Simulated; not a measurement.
H2AlBF, SMILES `[BH2][Al-][F]` (near-degenerate singlet) (charge -1, multiplicity 1). This singlet lies within 0.05 eV of the relaxed triplet at the level B3LYP/aug-cc-pVTZ // PBE0-D3(BJ)/def2-TZVPD.

Cartesian coordinates (Å):
```xyz
5

B     -0.8111     0.1353    -0.1679
Al     1.1178    -0.2585     0.4435
F      2.6039    -0.1192    -0.3831
H     -1.3641     1.0751     0.3794
H     -1.5465    -0.8327    -0.2720
```
Charge -1, spin multiplicity 1.

The restricted HF start is unstable towards unrestricted orbitals.

### Question
Give the natural occupations of the active orbitals, the CASSCF energy and the corrected energy for frozen-core fic-MRCISD+Q@CASSCF(2e,2o)/aug-cc-pVTZ // PBE0-D3(BJ)/def2-TZVPD.

### Answer

The natural occupations is 1.82, 0.18. The CASSCF energy is -367.2891 Ha. The corrected energy comes out as -367.7574 Ha and the weight of the reference is 0.894.
